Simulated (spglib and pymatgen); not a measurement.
**ZrNb$_{2}$ZnO$_{8}$ in P2**

Space group P2 (No. 3); a = 4.8637 Å, b = 5.8808 Å, c = 5.1422 Å, α = γ = 90.00°, β = 90.72°

| atom | site | symmetry | x | y | z |
|---|---|---|---|---|---|
| Zr | 1d | 2 | 0.5000 | 0.6711 | 0.5000 |
| Nb | 1a | 2 | 0.0000 | 0.8294 | 0.0000 |
| Nb | 1b | 2 | 0.0000 | 0.1859 | 0.5000 |
| Zn | 1c | 2 | 0.5000 | 0.3059 | 0.0000 |
| O | 2e | 1 | 0.2233 | 0.8879 | 0.6777 |
| O | 2e | 1 | 0.2128 | 0.1079 | 0.1826 |
| O | 2e | 1 | 0.2604 | 0.6258 | 0.1591 |
| O | 2e | 1 | 0.2663 | 0.3823 | 0.6553 |

Decompose the zone-centre vibrations into irreducible representations and say which are IR or Raman active.

Point group 2, 12 atoms in the primitive cell, 36 modes. Γ = 16A + 20B. Acoustic: A + 2B. IR active: 15A + 18B. Raman active: 15A + 18B. Silent: none. (Labels as in phonopy's character tables, standard setting.)

The structure is the DFT-relaxed one (GGA, GGA+U or r2SCAN) of Materials Project entry mp-1215249. (spglib and pymatgen; tolerance 0.01 Å.)
